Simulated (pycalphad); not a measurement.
Source of the numbers: pycalphad with the COST 507 light-alloy database (1999); pressure 1 atm. The data set is of 1999 and partly superseded. Phase fractions are per mole of atoms. Kinetics are ignored, which matters at the lower temperatures.

Problem. Give the equilibrium state of Zn-83.5Cr (at.%) at 1010 K.

Solution. 
```
T = 1010.00 K, P = 101325 Pa, N = 1 mol of atoms
G = -40981 J/mol, H = 21255 J/mol, S = 61.62 J/(mol K)  (SER reference)
chemical potentials (J/mol): Zn -59825, Cr -37257
phase             fraction      x(Zn)      x(Cr)
BCC_A2              0.8312   4.16e-05     1.0000
LIQUID              0.1688     0.9774     0.0226
```

Problem. Give the equilibrium state of Zn-83.5Cr (at.%) at 370 K.

Solution. bcc, fraction 0.822, with >99.99 Cr at.%; CRZN13, fraction 0.178, with 7.1 Cr at.%.

Database names, with the compositions (at.%) that they take in these runs: CRZN13: Zn 93 Cr 7. BCC_A2 is bcc.
